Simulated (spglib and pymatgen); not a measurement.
**ZrPRu: one structure**

Space group P-62m (No. 189); a = 6.4544 Å, b = 6.4544 Å, c = 3.8011 Å, α = 90.00°, β = 90.00°, γ = 120.00°

```csv
atom,site,symmetry,x,y,z
Zr,3f,m2m,0.0000,0.5841,0.0000
P,2d,-6..,0.3333,0.6667,0.5000
P,1a,-62m,0.0000,0.0000,0.0000
Ru,3g,m2m,0.7556,0.7556,0.5000
```

### Question
List the strongest reflections for neutron radiation (λ = 1.5401 Å).

### Answer
Simulated powder pattern, neutron, λ = 1.5401 Å (kinematic, ideal powder, no thermal factors, coherent scattering alone; the 30 strongest lines at most, above 1 %, up to 2θ = 90°):

```csv
2θ (°),I/Imax (%),hkl
15.84,1.6,(1 0 -1 0)
23.38,1.0,(0001)
28.36,1.2,(1 0 -1 1)
31.99,4.0,(2 0 -2 0)
36.48,94,(1 1 -2 1)
40.00,100,(2 0 -2 1)
42.75,62,(2 1 -3 0)
47.80,41,(0002)
48.82,29,(3 0 -3 0)
49.29,36,(2 1 -3 1)
57.01,5.7,(2 2 -4 0)
58.68,2.8,(2 0 -2 2)
59.57,14,(3 1 -4 0)
62.46,2.3,(2 2 -4 1)
64.88,33,(3 1 -4 1)
66.05,62,(2 1 -3 2)
66.88,9.4,(4 0 -4 0)
70.73,33,(3 0 -3 2)
71.90,4.7,(4 0 -4 1)
73.81,5.0,(3 2 -5 0)
77.52,7.5,(2 2 -4 2)
78.29,16,(4 1 -5 0)
78.65,69,(3 2 -5 1)
79.73,19,(3 1 -4 2)
81.53,27,(1 1 -2 3)
83.06,23,(4 1 -5 1)
83.72,33,(2 0 -2 3)
86.31,14,(4 0 -4 2)
87.07,14,(5 0 -5 0)
```

Coordinates from mp-1178620 of the Materials Project (computed, not measured). Worked out with spglib and pymatgen to 0.01 Å.
